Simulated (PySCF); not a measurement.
Gas-phase reaction: 2 CH₃CCl₃ + C₂H₆ → 6 Cl + 2 C₃H₆ (propylene)

Energies from PySCF, thermal terms from the rigid-rotor harmonic-oscillator model, ideal gas at 1 bar. † marks an energy on the PBE0/def2-TZVP geometry and frequencies; other levels use their own. 6-31G* has spherical d functions here. Open shells (unrestricted): Cl (multiplicity 2); the rest are closed-shell singlets. Spin-orbit splitting is ignored; it lowers the true energy and changes the entropy of Cl.

PBE/def2-TZVP† gives ΔH°(298 K) = 1208 kJ.

What do HF/def2-TZVP†, HF/6-31G*, PBE/def2-SVP give?

HF/def2-TZVP†: 577 kJ; HF/6-31G*: 553 kJ; PBE/def2-SVP: 1213 kJ. For scale, ΔH°(298 K) is 1208 kJ at this level, 1178 kJ at ωB97M-V/def2-TZVP†, and runs from 553 to 1538 kJ over the 20 levels computed.
